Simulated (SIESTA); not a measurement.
SIESTA 5.4.2, DFT, PBE, numerical atomic orbitals DZP, PseudoDojo PBE standard norm-conserving (rewritten from UPF to PSML): CaBiClO2, long cell, atoms displaced (from the phase in space group 11, mp-553025) (O12Cl6Ca6Bi6), 30 atoms. Basis and mesh were picked for this test and aren't claimed converged.

| Item | Value |
|---|---|
| cell | 6.51, 4.17, 23.48 Å; 90, 104.8, 90° |
| distance to the nearest atom | 2.06 to 2.89 Å |
| task | scf |
| k mesh | 2×4×1 |
| PAO.BasisSize | DZP |
| PAO.EnergyShift | 0.01 Ry |
| MeshCutoff | 300 Ry |
| ElectronicTemperature | 300 K |
| MaxSCFIterations | 200 |
| SCF.DM.Tolerance | 0.0001 |
| Diag.ParallelOverK | true |
| SolutionMethod | diagon (default) |
| Diag.Algorithm | Divide-and-Conquer (default) |
| SCF.H.Tolerance | 0.001 eV (default) |
| k-points | 6 |
| basis orbitals | 396 |
| electrons | 264 |
| real-space mesh | 72×48×240 |

Settings of this run: SCF.Mixer.Method = Pulay, SCF.Mixer.Weight = 0.01, SCF.Mixer.History = 6, SCF.Mix = Hamiltonian, SCF.Mix.First = true, SCF.Mixer.Restart = 0, SCF.Mixer.Variant = stable; 2 ranks.

```tsv
iteration	FreeEng (eV)	dDmax	dHmax (eV)
1	-27719.387088	1.524337	16.274585
2	-27721.814421	0.013459	15.776530
3	-27760.142028	0.343374	3.141691
4	-27760.824273	0.054836	2.658591
5	-27759.468163	0.067085	4.122623
6	-27755.167137	0.205983	6.641197
7	-27760.542392	0.085292	3.488605
8	-27761.871578	0.062104	1.041143
9	-27761.892156	0.013397	0.878901
10	-27761.925556	0.027517	0.843624
11	-27761.899519	0.025942	0.747824
12	-27761.942837	0.011858	0.414075
13	-27761.925601	0.010893	0.680591
14	-27761.964677	0.011092	0.047329
15	-27761.964709	0.000148	0.047183
16	-27761.964837	0.001159	0.039417
17	-27761.964867	0.000181	0.040353
18	-27761.964975	0.000391	0.036554
19	-27761.964979	0.000089	0.035561
20	-27761.965181	0.002192	0.008831
21	-27761.965182	0.000030	0.008496
22	-27761.965200	0.000498	0.003213
23	-27761.965200	0.000029	0.003064
24	-27761.965201	0.000035	0.002930
25	-27761.965203	0.000145	0.002689
26	-27761.965203	0.000011	0.002647
27	-27761.965207	0.000330	0.000666
28	-27761.965207	0.000006	0.000628
```

It converged after 28 SCF iterations.

Q: The cycle is slow. Which setting should be changed?

A: Several could match; the one computed here: SCF.Mixer.Weight = 0.25 (13 SCF iterations) or SCF.Mixer.Weight = 0.15 (14 SCF iterations), all else kept. The other changes of this size gave: SCF.Mixer.Weight = 0.02 (25). The first change moves the result by: energy equal as printed, forces (largest component) 0.27 meV/Å, pressure under 0.001 GPa. Counts are of single runs.
